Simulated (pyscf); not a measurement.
Elementary routes open to H₃Si–CH₂–SiH₃ + H atom (H•) in the gas phase (doublet surface):
A. silane (SiH₄) + •H₂C–SiH₃ (C–Si broken; H–Si formed)
B. silyl (SiH₃•) + methylsilane (H₃C–SiH₃) (C–Si broken; C–H formed)

Optimised with ωB97X-D3(BJ)/def2-SVP in PySCF.

Question: Rank the routes by free-energy barrier at 298 K, lowest first, for ωB97M-D3(BJ)/def2-TZVP energies (ideal gas, 1 atm, RRHO with modes under 100 cm⁻¹ raised to 100, one conformer, R ln 2 for chiral ones without a mode under 150 cm⁻¹).

Answer: A (18.7 kcal/mol), B (32.2 kcal/mol)

Route A is the fastest of these, ahead of the next by 13.5 kcal/mol. The most stable products are those of B (ΔG = -16.2 kcal/mol), whose barrier is 13.5 kcal/mol higher: the kinetic and the thermodynamic product differ. At 1200 K A is still the fastest. Abstraction by the radical was not located in this set and often lies lower. Only these routes are compared; each barrier is that of the saddle found, and lower ones may exist.
